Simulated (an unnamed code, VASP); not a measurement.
# SiC (Moissanite 3C) in two plane-wave programs

One calculation is typed for both programs; each brings its own data sets and cutoff. How far apart do they land?

Method: plane waves, with VASP 6.6.1 beside it; zone-centre phonons at PBEsol with D3(BJ) and relaxation of cell and atoms at HSE06, in the unnamed code.

### Step 1. The starting structure

It takes space group F-43m (No. 216, cubic). Conventional cell: a = 4.334 Å, b = 4.334 Å, c = 4.334 Å, α = 90.00°, β = 90.00°, γ = 90.00°. Si has 4 C at 1.88 Å nearest. Nearest to C lie 4 Si at 1.88 Å. Farther neighbours are not listed.

Structure file:

```xyz
2
Lattice="0.0000 2.1671 2.1671 2.1671 0.0000 2.1671 2.1671 2.1671 0.0000" Properties=species:S:1:pos:R:3 pbc="T T T"
Si    0.0000    0.0000    0.0000
C     3.2506    3.2506    3.2506
```

### Step 2. VASP: zone-centre phonons, PBEsol with D3(BJ)

Second derivatives magnify differences that forces hide, and they need a tight electronic threshold.

Lines of VASP's logs that name or quote its potential files are left out.

File INCAR:

```
SYSTEM = SiC
PREC = Accurate
ENCUT = 520
EDIFF = 1E-08
NELM = 100
ISMEAR = 0
SIGMA = 0.03
LREAL = .FALSE.
ALGO = Normal
GGA = PS
IVDW = 12
NBANDS = 10
LORBIT = 11
LWAVE = .FALSE.
LCHARG = .FALSE.
KPAR = 2
IBRION = 6
NFREE = 2
POTIM = 0.015
NSW = 1
ISIF = 2
```

File POSCAR:

```
SiC
1.0
    0.0000000000      2.1670920554      2.1670920554
    2.1670920554      0.0000000000      2.1670920554
    2.1670920554      2.1670920554      0.0000000000
Si C
1 1
Direct
    0.0000000000      0.0000000000      0.0000000000
    0.7500000000      0.7500000000      0.7500000000
```

File KPOINTS:

```
Automatic mesh
0
Gamma
12 12 12
0 0 0
```

PAW data sets: Si and C (PBE family, release 64).

Started as:

```console
> mpirun -np 2 vasp_std
```

Numbers of over 12 decimals in the logs are rounded to 6 here.

The log of the run:

```text
[banner, memory and clock lines left out]
running    2 mpi-ranks, on    1 nodes
 distrk:  each k-point on    1 cores,    2 groups
 distr:  one band on    1 cores,    1 groups

 POSCAR found type information on POSCAR SiC
 POSCAR found :  2 types and       2 ions
|                                                                             |
|               ----> ADVICE to this user running VASP <----                  |
|                                                                             |
|     You enforced a specific xc type in the INCAR file but a different       |
|     [... a line on the potential file left out ...]
|     I HOPE YOU KNOW WHAT YOU ARE DOING!                                     |
|                                                                             |

 LDA part: xc-table for (Slater+PW92), standard interpolation
 POSCAR, INCAR and KPOINTS ok, starting setup
 FFT: planning ... GRIDC
 FFT: planning ... GRID_SOFT
 FFT: planning ... GRID
 WAVECAR not read
 entering main loop
       N       E                     dE             d eps       ncg     rms          rms(c)
DAV:   1     0.382579437543E+01    0.38258E+01   -0.40264E+03  1464   0.676E+02
DAV:   2    -0.170513084308E+02   -0.20877E+02   -0.20062E+02  1870   0.111E+02
DAV:   3    -0.177518838127E+02   -0.70058E+00   -0.69933E+00  1698   0.182E+01
DAV:   4    -0.177547940289E+02   -0.29102E-02   -0.29099E-02  1662   0.147E+00
DAV:   5    -0.177548074357E+02   -0.13407E-04   -0.13407E-04  1702   0.932E-02    0.892E+00
DAV:   6    -0.159962218688E+02    0.17586E+01   -0.63119E+00  1504   0.121E+01    0.401E+00
DAV:   7    -0.159253179461E+02    0.70904E-01   -0.38383E-01  1706   0.377E+00    0.180E+00
DAV:   8    -0.159109034205E+02    0.14415E-01   -0.21683E-02  1512   0.101E+00    0.160E-01
DAV:   9    -0.159107296885E+02    0.17373E-03   -0.15440E-03  1772   0.223E-01    0.111E-01
DAV:  10    -0.159107719965E+02   -0.42308E-04   -0.10564E-04  1548   0.709E-02    0.235E-02
DAV:  11    -0.159107722395E+02   -0.24299E-06   -0.10173E-05  1624   0.194E-02    0.485E-03
DAV:  12    -0.159107724793E+02   -0.23977E-06   -0.48503E-07  1560   0.475E-03    0.521E-04
DAV:  13    -0.159107725092E+02   -0.29888E-07   -0.13934E-08  1436   0.873E-04    0.774E-04
DAV:  14    -0.159107725124E+02   -0.32386E-08   -0.23603E-09   768   0.328E-04
   1 F= -.16402440E+02 E0= -.16402440E+02  d E =-.351892E-11
[...]
2 F= -.16400201E+02 E0= -.16400201E+02  d E =-.615833E-19
[...]
3 F= -.16400201E+02 E0= -.16400201E+02  d E =-.621562E-19
[...]
4 F= -.16400201E+02 E0= -.16400201E+02  d E =-.622064E-19
 Finite differences progress:
  Degree of freedom:   2/  2
  Displacement:        1/  2
  Total:               3/  4
 bond charge predicted
       N       E                     dE             d eps       ncg     rms          rms(c)
DAV:   1    -0.159112676827E+02   -0.27353E-02   -0.13896E+00  5640   0.833E+00    0.331E-01
DAV:   2    -0.159093043591E+02    0.19633E-02   -0.10913E-02  6308   0.816E-01    0.143E-01
DAV:   3    -0.159085211586E+02    0.78320E-03   -0.27429E-03  6370   0.348E-01    0.261E-02
DAV:   4    -0.159085337220E+02   -0.12563E-04   -0.15467E-04  6236   0.986E-02    0.167E-02
DAV:   5    -0.159085323876E+02    0.13344E-05   -0.33268E-06  6586   0.137E-02    0.137E-03
DAV:   6    -0.159085323920E+02   -0.44585E-08   -0.83885E-08  6288   0.225E-03
   5 F= -.16400201E+02 E0= -.16400201E+02  d E =-.612603E-19
 Finite differences progress:
  Degree of freedom:   2/  2
  Displacement:        2/  2
  Total:               4/  4
```

Parts of OUTCAR (step 2):

```text
ion  position               nearest neighbor table
   1  0.000  0.000  0.000-   2 1.88   2 1.88   2 1.88   2 1.88
   2  0.750  0.750  0.750-   1 1.88   1 1.88   1 1.88   1 1.88

  LATTYP: Found a face centered cubic cell.
 ALAT       =     4.3341841108

 Subroutine GETGRP returns: Found 24 space group operations
 (whereof 24 operations were pure point group operations)

The static configuration has the point symmetry T_d .

 Found     72 irreducible k-points:

   k-points           NKPTS =     72   k-points in BZ     NKDIM =     72   number of bands    NBANDS=     10

   dimension x,y,z NGX =    24 NGY =   24 NGZ =   24
   dimension x,y,z NGXF=    48 NGYF=   48 NGZF=   48

   ENCUT  =  520.0 eV  38.22 Ry    6.18 a.u.   5.70  5.70  5.70*2*pi/ulx,y,z

   NELECT =       8.0000    total number of electrons

 k-points in reciprocal lattice and weights: Automatic mesh
   0.00000000  0.00000000  0.00000000       0.001
   0.08333333  0.00000000  0.00000000       0.005
   0.16666667  0.00000000  0.00000000       0.005
   0.25000000  0.00000000  0.00000000       0.005
   0.33333333  0.00000000  0.00000000       0.005
   0.41666667  0.00000000  0.00000000       0.005
   0.50000000  0.00000000  0.00000000       0.002
   0.08333333  0.08333333  0.00000000       0.003
   0.16666667  0.08333333  0.00000000       0.014
[...]
-0.33333333  0.50000000  0.16666667       0.007
  -0.25000000  0.50000000  0.25000000       0.003

 Edisp (eV)   -0.49167

 average (electrostatic) potential at core
       1 -79.8885       2 -44.7226

 E-fermi :   8.4840

 k-point     1 :       0.0000    0.0000    0.0000
  band No.  band energies     occupation
      1      -7.3122      2.00000
      2       8.1704      2.00000
      3       8.2425      2.00000
      4       8.3124      2.00000
      5      14.6196      0.00000
      6      15.5708      0.00000
      7      15.5985      0.00000
      8      15.6282      0.00000
      9      22.7946      0.00000
    ...

 k-point     2 :       0.0833    0.0000    0.0000
  band No.  band energies     occupation
      1      -7.1741      2.00000
      2       7.5477      2.00000
      3       8.0758      2.00000
      4       8.1725      2.00000
      5      14.8405      0.00000
      6      15.7301      0.00000
      7      15.7866      0.00000
      8      15.8065      0.00000
      9      22.0220      0.00000
    ...

 k-point     3 :       0.1667    0.0000    0.0000
  band No.  band energies     occupation
      1      -6.7639      2.00000
      2       5.8767      2.00000
      3       7.8415      2.00000
      4       7.9359      2.00000
      5      14.6706      0.00000
      6      16.0803      0.00000
      7      16.1501      0.00000
      8      16.6895      0.00000
      9      21.2199      0.00000
    ...

 Edisp (eV)   -0.49167

  Total       0.00012     0.00600     0.00600     0.00000    -0.14261     0.00000
  in kB       0.00928     0.47214     0.47214     0.00000   -11.22523     0.00000
  external pressure =        0.32 kB  Pullay stress =        0.00 kB

  energy-cutoff  :      520.00
  volume of cell :       20.35
      direct lattice vectors                 reciprocal lattice vectors
     0.000000000  2.167092055  2.167092055    -0.230723932  0.230723932  0.230723932
     2.167092055  0.000000000  2.167092055     0.230723932 -0.230723932  0.230723932
     2.167092055  2.167092055  0.000000000     0.230723932  0.230723932 -0.230723932

 POSITION                                       TOTAL-FORCE (eV/Angst)
 -----------------------------------------------------------------------------------
      0.00000      0.00000      0.00000        -0.298565     -0.000000     -0.000000
      3.23564      3.25064      3.25064         0.298565      0.000000      0.000000
 -----------------------------------------------------------------------------------
    total drift:                                0.000104     -0.000000     -0.000000

  FREE ENERGIE OF THE ION-ELECTRON SYSTEM (eV)
  ---------------------------------------------------
  free  energy   TOTEN  =       -16.4002009416 eV

  energy  without entropy=      -16.4002009416  energy(sigma->0) =      -16.40020094

 Eigenvectors and eigenvalues of the dynamical matrix
 ----------------------------------------------------

   1 f  =   24.045137 THz   151.080051 2PiTHz  802.059435 cm-1    99.442651 meV
             X         Y         Z           dx          dy          dz
      0.000000  0.000000  0.000000    -0.494890   -0.233718    0.000000
      3.250638  3.250638  3.250638     0.756786    0.357401    0.000000

   2 f  =   24.045137 THz   151.080051 2PiTHz  802.059435 cm-1    99.442651 meV
             X         Y         Z           dx          dy          dz
      0.000000  0.000000  0.000000     0.000000    0.000000   -0.547302
      3.250638  3.250638  3.250638     0.000000    0.000000    0.836935

   3 f  =   24.045137 THz   151.080051 2PiTHz  802.059435 cm-1    99.442651 meV
             X         Y         Z           dx          dy          dz
      0.000000  0.000000  0.000000    -0.233718    0.494890    0.000000
      3.250638  3.250638  3.250638     0.357401   -0.756786    0.000000

   4 f/i=    0.000430 THz     0.002699 2PiTHz    0.014330 cm-1     0.001777 meV
             X         Y         Z           dx          dy          dz
      0.000000  0.000000  0.000000    -0.832621    0.084868    0.000000
      3.250638  3.250638  3.250638    -0.544481    0.055498    0.000000

   5 f/i=    0.000430 THz     0.002699 2PiTHz    0.014330 cm-1     0.001777 meV
             X         Y         Z           dx          dy          dz
      0.000000  0.000000  0.000000     0.000000    0.000000    0.836935
      3.250638  3.250638  3.250638     0.000000    0.000000    0.547302

   6 f/i=    0.000430 THz     0.002699 2PiTHz    0.014330 cm-1     0.001777 meV
             X         Y         Z           dx          dy          dz
      0.000000  0.000000  0.000000     0.084868    0.832621    0.000000
      3.250638  3.250638  3.250638     0.055498    0.544481    0.000000

 ELASTIC MODULI CONTR FROM IONIC RELAXATION (kBar)
 Direction    XX          YY          ZZ          XY          YZ          ZX
 --------------------------------------------------------------------------------
 XX          -0.0000     -0.0000     -0.0000      0.0000     -0.0000      0.0000
 YY          -0.0000     -0.0000     -0.0000      0.0000      0.0000      0.0000
 ZZ          -0.0000     -0.0000     -0.0000     -0.0000      0.0000      0.0000
 XY           0.0000      0.0000     -0.0000   -356.4626     -0.0000      0.0000
 YZ          -0.0000      0.0000      0.0000     -0.0000   -356.4626      0.0000
 ZX           0.0000      0.0000      0.0000      0.0000      0.0000   -356.4626
 --------------------------------------------------------------------------------

 total charge
# of ion       s       p       d       tot
------------------------------------------
    1        0.709   0.986   0.000   1.695
    2        0.835   1.715   0.000   2.550
--------------------------------------------------
tot          1.544   2.701   0.000   4.245

[... 3 further parts left out ...]
```

### Step 3. The unnamed code: zone-centre phonons, PBEsol with D3(BJ)

The unnamed code runs on its default PAW (the set named soft_2) files.

The same cell, functional, mesh and smearing now go to the unnamed code, which takes its cutoff from its data sets.

File input.yaml:

```yaml
crystal:
  lattice:
    - [0.0, 2.1670920554, 2.1670920554]
    - [2.1670920554, 0.0, 2.1670920554]
    - [2.1670920554, 2.1670920554, 0.0]
  atoms:
    - { symbol: Si, position: [0.0, 0.0, 0.0] }
    - { symbol: C, position: [0.75, 0.75, 0.75] }
hamiltonian:
  xc: pbesol
  pseudopotentials: { kind: paw }
  dispersion: d3bj
kpoints:
  mp_grid: { grid: [12, 12, 12] }
scf:
  occupations: { method: gaussian, width: 0.03 }
phonons:
  method: dfpt
  qpoints: [[0, 0, 0]]
```

Started as:

```console
> dft run input.yaml --threads 4 --pin off --max-ram 9216MiB --backend cpu --events-out ev --progress --plain --runs-dir out
```

The log of the run:

```text
zone centre: on kpoints.mp_grid the ground state, and the responses unless they are solved on pairs of k-points, stand on 163 of the mesh's 1728 k-points, reduced under 8 symmetry operations, with k and −k counted as one. Each operation leaves every solved displacement unchanged or reverses it
Engine: dft, aarch64-unknown-linux-gnu
Pseudopotentials: kind: paw
Pseudopotential: Si, paw, valence charge 4, recommended cutoff 420 eV (normal), Si.paw
Pseudopotential: C, paw, valence charge 4, recommended cutoff 420 eV (normal), C.paw
Functional definition: PBEsol
  exchange = pbesol_x
  correlation = pbesol_c
Crystal: 2 atoms, lattice volume = 20.355 Å³
Basis set: ecut = 420 eV, 411 PW (Γ), exchange–correlation on 48×48×48 points (8 copies of the dense FFT grid, shifted against one another)
Bands: 8, of which v1, the nominal top of the filled ones, is band 4 counted from 1 (3 counted from 0)
Symmetry: 24 space group operations
k-points: 163 of 1728 (irreducible under 8 space group operations, time reversal used)
Non-local potential: Si, projectors of the file, l = 0: 2, l = 1: 2, l = 2: 2
Non-local potential: C, projectors of the file, l = 0: 2, l = 1: 2, l = 2: 1
PAW form: soft (Blöchl's): semilocal exchange-correlation on the pseudo side does not see the compensation charge
PAW frozen core: Si, regenerated for the run's functional, and the local potential with it (the file was generated under x = pbe(κ = 0.804, μ = 0.219515), c = pbe(β = 0.066725))
PAW frozen core: C, regenerated for the run's functional, and the local potential with it (the file was generated under x = pbe(κ = 0.804, μ = 0.219515), c = pbe(β = 0.066725))
PAW one-centre angular grid: Si, 110 points (default); XC on 64 Gauss nodes
PAW one-centre angular grid: C, 110 points (default); XC on 64 Gauss nodes
Initial density: superposition of atomic densities (neutral atoms: chi_scale 0, normalization atom), corrected by the library's trained network
Initial wavefunctions: pseudopotential atomic-orbital guess
Functional: x = pbesol(κ = 0.804, μ = 0.123457), c = pbesol(β = 0.046)
SCF iter   1: F=—  HF=-869.199088 eV  |F-HF|=—  |Δ(HF+E_count)|=         —  Δρ=8.12e-3  dr2=1.60e-2  ethr=1.77e-3  ⟨swp⟩=5.8  Hψ=10834  notcnv=0
preconditioner: auto → none  [insulator: Δε(μ)=1.126 eV  Ē_g=14.098 eV  σ=0.030 eV  W_gap=1.00  n_scr=0 (ndim 8)  ℏωp=23.3 eV  f_vac=0.000  D(μ)=0.00/eV (n_scr^D=0)  ε∞_Penn≈3.7]
SCF iter   2: F=—  HF=-869.194665 eV  |F-HF|=—  |Δ(HF+E_count)|=   4.42e-3  Δρ=2.32e-3  dr2=8.78e-4  ethr=2.00e-4  ⟨swp⟩=2.5  Hψ=3493  notcnv=0
SCF iter   3: F=—  HF=-869.194421 eV  |F-HF|=—  |Δ(HF+E_count)|=   2.44e-4  Δρ=7.38e-4  dr2=6.81e-5  ethr=1.10e-5  ⟨swp⟩=2.7  Hψ=1944  notcnv=0
SCF iter   4: F=—  HF=-869.194423 eV  |F-HF|=—  |Δ(HF+E_count)|=   2.64e-6  Δρ=1.00e-4  dr2=8.95e-7  ethr=8.51e-7  ⟨swp⟩=2.0  Hψ=1946  notcnv=0
SCF iter   5: F=—  HF=-869.194423 eV  |F-HF|=—  |Δ(HF+E_count)|=   4.48e-7  Δρ=7.34e-6  dr2=1.04e-8  ethr=1.12e-8  ⟨swp⟩=2.1  Hψ=1913  notcnv=0
SCF iter   6: F=—  HF=-869.194423 eV  |F-HF|=—  |Δ(HF+E_count)|=   2.63e-9  Δρ=1.73e-6  dr2=4.00e-10  ethr=1.30e-10  ⟨swp⟩=2.0  Hψ=1792  notcnv=0
SCF iter   7: F=-869.194423 eV  HF=-869.194423 eV  |F-HF|=1.14e-13  |Δ(HF+E_count)|=  3.31e-11  Δρ=3.89e-8  dr2=1.92e-13  ethr=1.00e-12  ⟨swp⟩=4.1  Hψ=5605  notcnv=0
SCF 1 converged in 7 iterations: F = -869.194423 eV  dr2 = 1.92e-13
  greatest PAW one-centre occupation: 0.645 electrons in one spin orbital (limit 2), on the C atom at site 1 (counted from 0), in its partial waves of l = 0
DFPT response loops at Γ: preconditioner auto → none (the input reference at scf.mixing.eps_inf says where Resta's filter doesn't serve); β = 0.50; Broyden in place of MSR1
SCF converged after 7 iterations
Free energy (F): -869.194423 eV
Harris-Foulkes:  -869.194423 eV  (|F-HF|=1.14e-13)
Internal energy: -869.194423 eV  (E = F + TS)
E sigma→0 (E₀):  -869.194423 eV
Fermi energy:    10.240776 eV
--- Per-component energies (eV) ---
  E_band       = 29.392055
  E_kinetic    = 136.152118
  E_local      = -102.802217  (includes V_loc(G=0)·N_el)
  E_nonlocal   = 52.199530
  E_hartree    = 31.377238
  E_xc         = -104.912393
  E_vxc        = -109.522346  (∫ρ·V_xc dr)
  E_paw        = -594.420943  (= ΣΔE_a)
  E_vpaw       = -9.389525  (= ΣTr[D̂ρ^β])
  E_aug_tail   = 0.000015  (compensation charges beyond the density's cutoff)
  E_ewald      = -286.348637
  E_disp       = -0.491795  (pairwise vdW)
  E_core_change = 0.052661  (= ΣΔE_core)
  E_smearing   = -0.000000  (= −TS)
  E_closure    = 0.000000  (closes the sum)
  Σ components = -869.194423   (vs F -869.194423, Δ=0.00e0)
--- Band table (eV; the first three rows and the last of 163) ---
  k-point 0: bands = ["-5.9249", "9.6261", "9.6261", "9.6261", "15.9842", "16.9829", "16.9829", "16.9829"]
  k-point 1: bands = ["-5.7867", "8.8940", "9.5303", "9.5303", "16.2035", "17.1530", "17.1612", "17.1612"]
  k-point 2: bands = ["-5.3762", "7.2315", "9.2932", "9.2932", "16.0446", "17.5033", "17.5033", "18.0629"]
  k-point 162: bands = ["-0.5313", "2.5612", "4.5026", "4.8193", "14.7698", "19.1235", "19.2170", "19.3286"]
--- Phonons (Γ-DFPT): 2 representative perturbations + reference, on 163 of 1728 k-points (Σ response iterations 6) ---
  k mesh reduced under 8 symmetry operations, with k and −k counted as one. Each operation leaves every solved displacement unchanged or reverses it
  ASR residual: 2.033e-5 → 0.000e0 eV/Å²; symmetrization residual: 2.961e-7 eV/Å²
  pairwise dispersion correction: d3bj (s6 = 1.0, s8 = 2.9491, a1 = 0.4466, a2_bohr = 6.1742), with the weights of each atom's references fixed at the reference crystal's, and the forces and stress that the weights' published response gives there kept as a pressure on the atom's counted neighbours (hamiltonian.dispersion)
  ASR residual per site (eV/Å²): 2.63e-6 2.03e-5
  Γ frequencies (cm⁻¹): 0.00 0.00 0.00 800.60 800.60 800.60
  non-analytic LO–TO correction: not included (Born effective charges unavailable; polar crystals: no LO–TO splitting at Γ)
--- Phonons (arbitrary-q DFPT): 1 explicit q-point ---
  q = [0, 0, 0] (of the zone-centre solve; hermiticity 2.99e-8, symmetrization 1.21e-15): -0.00 0.00 0.00 800.60 800.60 800.60
  sum rule: each row above includes the acoustic sum rule's correction from the zone centre's row sums; it moved no ω² by more than (0.68 cm⁻¹)²
```

Wall time 2.6 s (4 threads of Arm Neoverse V1, shared host); peak memory 0.37 GiB; 9.1 s of CPU time.

### Step 4. Side by side

Known differences besides the PAW data sets themselves: the cutoff is 420 eV in the unnamed code and 520 eV in VASP; the unnamed code makes its cores anew for this functional, VASP keeps those of its PBE data sets; VASP leaves aspherical gradient terms in its spheres out (LASPH is not set), the unnamed code keeps them; the unnamed code takes the dispersion share of the force constants at frozen C6 weights, VASP differentiates the full forces; VASP uses finite displacements, the unnamed code perturbation theory. Total energies have different zeros and are not compared.

The two programs side by side:

```
          quantity  unnamed  VASP  difference
mode 4 to 6 (cm⁻¹)   800.6  802.1     -0.18 %
```

(Continued in part 2 of 2.)

[Lines on the potential files, build, host, timing and source positions are cut from VASP's logs without a mark.]

[Logs are printed without paths, hosts, clocks, repeated set-up lines and the standing remarks that a program may print on its own settings, such as how far it seeks lower states.]

[Hosts, paths, dates, database ids (printed as entryN), source tags and the programs' standing remarks are cut or masked in the printed files.]
